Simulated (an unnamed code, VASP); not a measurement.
# Cross-check of InSb between VASP and the unnamed code

One calculation is typed for both programs; each brings its own data sets and cutoff. How far apart do they land?

Calculated with the unnamed code; plane waves, with VASP 6.6.1 beside it; relaxation of cell and atoms at PBEsol, spin-orbit coupling.

**1. The structure**

It takes space group F-43m (No. 216, cubic). The conventional cell has a = 6.542 Å, b = 6.542 Å, c = 6.542 Å, α = 90.00°, β = 90.00°, γ = 90.00°. Nearest to Sb lie 4 In at 2.83 Å. In has 4 Sb at 2.83 Å nearest. Farther neighbours are not listed.

**2. The unnamed code: relaxation of cell and atoms, PBEsol, spin-orbit coupling**

The unnamed code runs on its fully relativistic PAW (standard-fr) files.

The relaxed volume is the usual yardstick between codes: its relative difference is about their pressure difference at one cell divided by the bulk modulus.

File input.yaml:

```yaml
crystal:
  lattice:
    - [0.0, 3.2711723829, 3.2711723829]
    - [3.2711723829, 0.0, 3.2711723829]
    - [3.2711723829, 3.2711723829, 0.0]
  atoms:
    - { symbol: Sb, position: [0.75, 0.75, 0.75] }
    - { symbol: In, position: [0.0, 0.0, 0.0] }
hamiltonian:
  xc: pbesol
  pseudopotentials: { kind: paw_fr }
magnetization:
  noncollinear: true
  spin_orbit: true
kpoints:
  mp_grid: { grid: [8, 8, 8] }
scf:
  occupations: { method: gaussian, width: 0.05 }
relax:
  f_tol: 0.01
  max_steps: 60
  cell: { stress_tol: 0.05 }
output:
  forces: true
  stress: true
  write_density: true
  write_potential: true
  elf: true
  volumetric_format: npy
```

Launch:

```sh
> dft run input.yaml --threads 4 --pin off --max-ram 9216MiB --backend cpu --events-out ev --progress --plain --runs-dir out
```

Numbers of over 12 decimals in the logs are rounded to 6 here.

Log:

```text
Engine: dft, aarch64-unknown-linux-gnu
Pseudopotentials: kind: paw_fr
Pseudopotential: Sb, paw_fr, valence charge 15, recommended cutoff 420 eV (normal), Sb.paw#standard-fr
Pseudopotential: In, paw_fr, valence charge 13, recommended cutoff 420 eV (normal), In.paw#standard-fr
Functional definition: PBEsol
  exchange = pbesol_x
  correlation = pbesol_c
non-collinear run that drives no moment, with spin-orbit: no starting moment large enough to seed its density (crystal.atoms[].spin), no starting occupations that ask for one, no magnetisation constraint and no magnetic field, so the semilocal B_xc is pinned to zero
Crystal: 2 atoms, lattice volume = 70.007 Å³
Basis set: ecut = 420 eV, 1363 PW (Γ), exchange–correlation on 64×64×64 points (8 copies of the dense FFT grid, shifted against one another)
Bands: 36, of which v1, the nominal top of the filled ones, is band 28 counted from 1 (27 counted from 0)
Symmetry: 24 space group operations + 24 with time reversal
Magnetic group: BNS 216.75 (UNI 1577), of the structure as read, at distance tolerance 4.1e-5 Å
k-points: 29 of 512 (time reversal used)
Projection manifold: j_resolved (fully-relativistic pseudo-atomic orbitals)
Non-local potential: Sb, projectors of the file, l = 0: 2, l = 1: 4, l = 2: 4, l = 3: 4
Non-local potential: In, projectors of the file, l = 0: 2, l = 1: 4, l = 2: 4, l = 3: 4
PAW form: soft (Blöchl's): semilocal exchange-correlation on the pseudo side does not see the compensation charge
PAW frozen core: Sb, regenerated for the run's functional, and the local potential with it (the file was generated under x = pbe(κ = 0.804, μ = 0.219515), c = pbe(β = 0.066725))
PAW frozen core: In, regenerated for the run's functional, and the local potential with it (the file was generated under x = pbe(κ = 0.804, μ = 0.219515), c = pbe(β = 0.066725))
PAW one-centre angular grid: Sb, 590 points (default); XC on 64 Gauss nodes
PAW one-centre angular grid: In, 590 points (default); XC on 64 Gauss nodes
Initial density: superposition of atomic densities (chi_scale 0.1, normalization cell, long waves kept (reshape's long-wave potential 0.00 eV rms))
Initial wavefunctions: pseudopotential atomic-orbital guess
Functional: x = pbesol(κ = 0.804, μ = 0.123457), c = pbesol(β = 0.046)
SCF iter   1: F=—  HF=-11937.948992 eV  |F-HF|=—  |Δ(HF+E_count)|=         —  Δρ=2.14e-2  dr2=2.78e-1  dr2_m=0.00e0 (ungated)  ethr=3.10e-3  |M|=0.00e0 ∫|m|=0.00e0 μB  |m|>n=0.0e0 m-floor=0.0e0 τ_xc=0.0e0  β_m=0.30  ⟨swp⟩=9.8  Hψ=5901  notcnv=0  defer=5
preconditioner: auto → Kerker (q_TF=auto, 2.342 Å⁻¹)  [metal: Δε(μ)=0.000 eV  Ē_g=13.835 eV  σ=0.050 eV  W_gap=0.00  n_scr=14 (ndim 8)  ℏωp=18.8 eV  f_vac=0.021  D(μ)=0.09/eV (n_scr^D=0)]
spin=Noncollinear: Kerker preconditioning applied to the charge; magnetization (m_x, m_y, m_z) channels mix plain (no charge-response kernel on spin).
SCF iter   2: F=—  HF=-11937.920599 eV  |F-HF|=—  |Δ(HF+E_count)|=   2.84e-2  Δρ=1.68e-2  dr2=1.84e-1  dr2_m=0.00e0 (ungated)  ethr=9.95e-4  |M|=0.00e0 ∫|m|=0.00e0 μB  |m|>n=0.0e0 m-floor=0.0e0 τ_xc=0.0e0  β_m=0.65  ⟨swp⟩=1.1  Hψ=1280  notcnv=0  defer=24
SCF iter   3: F=—  HF=-11937.884205 eV  |F-HF|=—  |Δ(HF+E_count)|=   3.64e-2  Δρ=3.09e-3  dr2=1.42e-2  dr2_m=0.00e0 (ungated)  ethr=6.58e-4  |M|=0.00e0 ∫|m|=0.00e0 μB  |m|>n=0.0e0 m-floor=0.0e0 τ_xc=0.0e0  β_m=0.82  ⟨swp⟩=3.0  Hψ=1899  notcnv=0  defer=42
SCF iter   4: F=—  HF=-11937.884081 eV  |F-HF|=—  |Δ(HF+E_count)|=   1.24e-4  Δρ=1.59e-3  dr2=2.75e-3  dr2_m=0.00e0 (ungated)  ethr=5.08e-5  |M|=0.00e0 ∫|m|=0.00e0 μB  |m|>n=0.0e0 m-floor=0.0e0 τ_xc=0.0e0  β_m=0.91  ⟨swp⟩=2.3  Hψ=1573  notcnv=0  defer=87
SCF iter   5: F=—  HF=-11937.884737 eV  |F-HF|=—  |Δ(HF+E_count)|=   6.56e-4  Δρ=5.94e-4  dr2=6.57e-4  dr2_m=0.00e0 (ungated)  ethr=9.83e-6  |M|=0.00e0 ∫|m|=0.00e0 μB  |m|>n=0.0e0 m-floor=0.0e0 τ_xc=0.0e0  β_m=0.96  ⟨swp⟩=2.1  Hψ=1375  notcnv=0  defer=87
SCF iter   6: F=—  HF=-11937.885138 eV  |F-HF|=—  |Δ(HF+E_count)|=   4.01e-4  Δρ=1.31e-4  dr2=1.10e-5  dr2_m=0.00e0 (ungated)  ethr=2.35e-6  |M|=0.00e0 ∫|m|=0.00e0 μB  |m|>n=0.0e0 m-floor=0.0e0 τ_xc=0.0e0  β_m=0.98  ⟨swp⟩=2.0  Hψ=1189  notcnv=0  defer=87
SCF iter   7: F=—  HF=-11937.885163 eV  |F-HF|=—  |Δ(HF+E_count)|=   2.50e-5  Δρ=3.39e-5  dr2=6.76e-7  dr2_m=0.00e0 (ungated)  ethr=3.93e-8  |M|=0.00e0 ∫|m|=0.00e0 μB  |m|>n=0.0e0 m-floor=0.0e0 τ_xc=0.0e0  β_m=0.99  ⟨swp⟩=2.9  Hψ=1468  notcnv=0  defer=87
SCF iter   8: F=-11937.885165 eV  HF=-11937.885164 eV  |F-HF|=1.15e-7  |Δ(HF+E_count)|=   1.27e-6  Δρ=7.81e-6  dr2=4.99e-8  dr2_m=0.00e0 (ungated)  ethr=3.57e-10  |M|=0.00e0 ∫|m|=0.00e0 μB  |m|>n=0.0e0 m-floor=0.0e0 τ_xc=0.0e0  ⟨swp⟩=9.5  Hψ=6748  notcnv=0
SCF 1 converged in 8 iterations: F = -11937.885165 eV  dr2 = 4.99e-8
  greatest PAW one-centre occupation: 0.996 electrons in one spin orbital (limit 2), on the Sb atom at site 0 (counted from 0), in its partial waves of l = 2
relax step   1: F+E_penalty+E_count = -11937.88516459 eV  Δ(F+E_penalty+E_count) = +0.000e0 eV  max|allowed force component| = 1.665e-16 eV/Å  Δτ_max = 0.0000 Å  P = -0.443 GPa  Ω = 70.007 Å³  (8 SCF iters, dr2 threshold 1.00e-7 eV, accepted)
[...]
relax step   2: F+E_penalty+E_count = -11937.88616402 eV  Δ(F+E_penalty+E_count) = -9.994e-4 eV  max|allowed force component| = 5.725e-17 eV/Å  Δτ_max = 0.0000 Å  P = +0.224 GPa  Ω = 68.902 Å³  energy of the carried Pulay correction = +2.069e-4 eV  (5 SCF iters, dr2 threshold 2.00e-7 eV, accepted)
[...]
relax step   3: F+E_penalty+E_count = -11937.88634436 eV  Δ(F+E_penalty+E_count) = -1.803e-4 eV  max|allowed force component| = 4.857e-17 eV/Å  Δτ_max = 0.0000 Å  P = -0.005 GPa  Ω = 69.269 Å³  energy of the carried Pulay correction = +1.377e-4 eV  (5 SCF iters, dr2 threshold 1.25e-7 eV, accepted)
[...]
relax step   4: F+E_penalty+E_count = -11937.88621280 eV  Δ(F+E_penalty+E_count) = +1.316e-4 eV  max|allowed force component| = 5.146e-17 eV/Å  Δτ_max = 0.0000 Å  P = -0.004 GPa  Ω = 69.269 Å³  stress off target by 4.06e-3 GPa  SCF on the basis re-selected at this cell (its energy is not comparable with the rows above)  (7 SCF iters)
basis re-selected at this cell: Δ(F+E_penalty+E_count) = +1.316e-4 eV, ΔP = +0.001 GPa vs the last step (what re-selecting the basis moved, of the pressure what is left beyond the Pulay correction that the steps carried, after the strain that the cell walked since its last selection, with what the two solves' SCF thresholds leave and, on support functions, any second-order correction that the steps lacked; it is no m [...]
SCF converged after 7 iterations
Magnetization: |M| = 0.0000 μB,  M = (+0.0000, +0.0000, +0.0000) μB
Absolute magnetization: 0.0000 μB (∫|m|)
  site 0: m = (+0.0000, +0.0000, +0.0000) μB, |m| = 0.0000 μB  (R = 1.16 Å)
  site 1: m = (+0.0000, +0.0000, +0.0000) μB, |m| = 0.0000 μB  (R = 1.16 Å)
Free energy (F): -11937.886213 eV
Harris-Foulkes:  -11937.886213 eV  (|F-HF|=3.64e-12)
Internal energy: -11937.886103 eV  (E = F + TS)
E sigma→0 (E₀):  -11937.886158 eV
Entropy (-TS):   -0.000110 eV (-0.055 meV/atom)
Fermi energy:    7.243544 eV
--- Per-component energies (eV) ---
  E_band       = -268.834100
  E_kinetic    = 451.186180
  E_local      = -3226.796485  (includes V_loc(G=0)·N_el)
  E_nonlocal   = 733.481661
  E_hartree    = 1384.355453
  E_xc         = -350.831601
  E_vxc        = -196.212672  (∫ρ·V_xc dr)
  E_paw        = -8589.443146  (= ΣΔE_a)
  E_vpaw       = -799.203628  (= ΣTr[D̂ρ^β])
  E_aug_tail   = 0.000024  (compensation charges beyond the density's cutoff)
  E_ewald      = -2340.412539
  E_core_change = 0.574351  (= ΣΔE_core)
  E_smearing   = -0.000110  (= −TS)
  E_closure    = -0.000000  (closes the sum)
  Σ components = -11937.886213   (vs F -11937.886213, Δ=0.00e0)
--- Forces (eV/Å), atoms counted from 1 ---
  atom   1  Sb     0.00000000    -0.00000000    -0.00000000
  atom   2  In    -0.00000000     0.00000000     0.00000000
  max |Σ_I F_I| component: 4.28e-17 eV/Å
--- Stress (GPa, compression-positive) ---
       -0.004057       0.000000       0.000000
        0.000000      -0.004057       0.000000
        0.000000       0.000000      -0.004057
  P = ⅓ Tr σ = -0.0041 GPa (-0.041 kbar)
--- Band table (eV; the first three rows and the last of 29) ---
  k-point 0: bands = [... 24 lower, 6.6384, 6.6384, 7.2435, 7.2435, 7.2435, 7.2435, 9.6550, 9.6550, ... 4 higher]
  k-point 1: bands = [... 24 lower, 6.5356, 6.5356, 7.0307, 7.0368, 7.8502, 7.8502, 10.0505, 10.0505, ... 4 higher]
  k-point 2: bands = [... 24 lower, 6.1667, 6.1667, 6.6425, 6.6495, 7.7721, 7.7721, 10.5279, 10.5279, ... 4 higher]
  k-point 28: bands = [... 24 lower, 4.0121, 4.2983, 4.3138, 4.3751, 10.1982, 10.5854, 10.9187, 10.9637, ... 4 higher]
--- Relaxed structure (3 steps of the walk, 3 accepted, 1 SCFs on fresh bases) ---
  F+E_penalty+E_count = -11937.88621280 eV   max|allowed force component| = 5.146e-17 eV/Å   (the final SCF, on the basis selected at the relaxed cell)
  cell:  # Å, volume = 69.2689 Å³
    - [0, 3.259638, 3.259638]
    - [3.259638, 0, 3.259638]
    - [3.259638, 3.259638, 0]
  atoms:
    - { symbol: Sb, position: [0.75, 0.75, 0.75] }
    - { symbol: In, position: [0, 0, 0] }
```

It took 21 s on 4 threads of Arm Neoverse V1, shared host; peak memory 0.68 GiB.

[end of part 1 of 2]

[Lines on the potential files, build, host, timing and source positions are cut from VASP's logs without a mark.]

[Logs are printed without paths, hosts, clocks, repeated set-up lines and the standing remarks that a program may print on its own settings, such as how far it seeks lower states.]

[Hosts, paths, dates, database ids (printed as entryN), source tags and the programs' standing remarks are cut or masked in the printed files.]
